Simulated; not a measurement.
Mean-square displacements in composition TiAl, cell Ti24Al24, brought to this temperature after a much hotter stage [in the run: mean temperature 2159 K (target 2160 K); density 3.11 g/cm³, volume +17 % from the start cell's; mean pressure -1.9 GPa against a target of 0; one k-point, which a denser mesh shifts by 0.0 GPa in pressure and 0.04 eV/Å in forces], at 2159 K. Method: PBE (plane waves, PAW).

| t (ps) | MSD Al (Å²) | MSD Ti (Å²) |
|---|---|---|
| 0.024 | 0.103 | 0.062 |
| 0.034 | 0.191 | 0.119 |
| 0.052 | 0.365 | 0.252 |
| 0.076 | 0.554 | 0.445 |
| 0.112 | 0.747 | 0.674 |
| 0.164 | 1.02 | 0.899 |
| 0.242 | 1.40 | 1.18 |
| 0.356 | 1.90 | 1.54 |
| 0.524 | 2.62 | 2.04 |
| 0.770 | 3.62 | 2.76 |
| 1.132 | 5.15 | 3.79 |
| 1.664 | 7.47 | 5.10 |
| 2.444 | 10.3 | 7.40 |
| 3.590 | 15.3 | 11.4 |

**Question.** Which species diffuse, and with what coefficients (D = slope/6 at long times)?

**Answer.** All species diffuse (liquid). D(Al) = 6.7 × 10⁻⁵ cm²/s (± 10 % between four groups of atoms); D(Ti) = 5.4 × 10⁻⁵ cm²/s (± 10 % between four groups of atoms) (1 Å²/ps = 10⁻⁴ cm²/s; fit over 20 to 60 % of the run; no finite-size correction, which would raise a liquid's D by some tens of per cent).
